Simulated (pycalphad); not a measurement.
CALPHAD calculation (pycalphad, COST 507 light-alloy database (1999)), 1 atm. The database dates from 1999; later assessments differ in places, in temperatures and in the compounds included. Phase fractions are per mole of atoms. Kinetics are ignored, which matters at the lower temperatures.

### Question
Give the equilibrium state of Cu-84.1Mg (at.%) at 127 °C.

### Answer
hcp, fraction 0.523, with >99.99 Mg at.%; CUMG2, fraction 0.477, with 66.7 Mg at.%.

### Question
Give the equilibrium state of Cu-84.1Mg (at.%) at 487 °C.

### Answer
```
T = 760.00 K, P = 101325 Pa, N = 1 mol of atoms
G = -35764 J/mol, H = 17307 J/mol, S = 69.83 J/(mol K)  (SER reference)
chemical potentials (J/mol): Cu -58788, Mg -31411
phase             fraction      x(Cu)      x(Mg)
LIQUID              0.9860     0.1613     0.8387
HCP_A3              0.0140   0.000489     0.9995
```

Database names, with the compositions (at.%) that they take in these runs: CUMG2: Mg 67 Cu 33. HCP_A3 is hcp.
